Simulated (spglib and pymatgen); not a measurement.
Simulated powder pattern, Cu Kα, λ = 1.54184 Å (kinematic, ideal powder, no thermal factors, no anomalous dispersion; the 14 strongest lines at most, above 1 %, up to 2θ = 90°):

| 2θ (°) | I/Imax (%) |
|---|---|
| 26.36 | 7.4 |
| 27.61 | 9.8 |
| 39.97 | 10 |
| 40.60 | 29 |
| 43.37 | 42 |
| 45.72 | 59 |
| 46.29 | 100 |
| 60.44 | 5.6 |
| 60.91 | 16 |
| 73.01 | 16 |
| 74.29 | 7.6 |
| 81.26 | 9.4 |
| 81.67 | 17 |
| 88.91 | 18 |

To which candidate does the pattern belong?
(A) CuI, P4/nmm, origin choice 1 (No. 129), a = b = 4.0902 Å, c = 6.5515 Å, α = β = γ = 90.00°
(B) AlCu3, Fm-3m (No. 225), a = b = c = 5.7760 Å, α = β = γ = 90.00°
(C) AlNi, Pm-3m (No. 221), a = b = c = 2.8597 Å, α = β = γ = 90.00°
(D) AlCu3, Pmmn, origin choice 1 (No. 59), a = 4.1725 Å, b = 5.1070 Å, c = 4.5117 Å, α = β = γ = 90.00°

D, AlCu3, Pmmn, origin choice 1 (No. 59), a = 4.1725 Å, b = 5.1070 Å, c = 4.5117 Å, α = β = γ = 90.00°

Other candidates: AlNi, DFT-relaxed, Materials Project mp-1487; AlCu3, DFT-relaxed, Materials Project mp-12777; CuI, DFT-relaxed, Materials Project mp-22863.

Coordinates from mp-12802 of the Materials Project (computed, not measured). (spglib and pymatgen; tolerance 0.01 Å.)
